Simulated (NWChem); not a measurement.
Species: C₃H₆OSi; SMILES C1(=C)O[SiH2]C1

```xyz
11

C      0.1131     2.2005     0.0000
C      0.0005     0.8733     0.0000
C     -1.2282    -0.0289     0.0000
Si     0.0734    -1.3898     0.0000
O      1.0730     0.0006     0.0000
H     -0.7805     2.8252     0.0000
H      1.0968     2.6732     0.0000
H     -1.8583     0.0731     0.8958
H     -1.8583     0.0731    -0.8958
H      0.2378    -2.2309     1.2183
H      0.2378    -2.2309    -1.2183
```
Atoms are numbered in this order, from 1.

Results from NWChem. Pople sets run with spherical d functions. The geometry was optimised at PBE0/def2-SVP. Level B3LYP/6-31G*: energy and gradient on several grids; changes count from the extra-fine grid, which is no exact limit either.

```tsv
grid	size of the energy change (μHa)	largest change of a gradient component (μHa/bohr)
xcoarse	4000	3000
coarse	< 10	400
medium	< 10	60
fine	< 10	< 30
xfine	< 10	< 30
```
